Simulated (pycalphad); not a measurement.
**Phase fractions of Ti-84.89Fe (wt.%)**

CALPHAD calculation (pycalphad, COST 507 light-alloy database (1999)), 1 atm. The database dates from 1999; later assessments differ in places, in temperatures and in the compounds included. Phase fractions are per mole of atoms. Diffusion is slow at the low end, where real alloys seldom reach equilibrium.

```tsv
T (°C)	LIQUID	BCC_A2	LAVES_C14
1352	1.000	-	-
1277	-	0.556	0.444
1202	-	0.514	0.486
1127	-	0.486	0.514
1052	-	0.466	0.534
977	-	0.454	0.546
902	-	0.448	0.552
827	-	0.446	0.554
752	-	0.447	0.553
677	-	0.453	0.547
602	-	0.462	0.538
527	-	0.471	0.529
452	-	0.478	0.522
377	-	0.482	0.518
302	-	0.484	0.516
227	-	0.484	0.516
```

Database names, with the compositions (at.%) that they take in these runs: LAVES_C14: Fe 67-73 Ti 27-33. BCC_A2 is bcc.
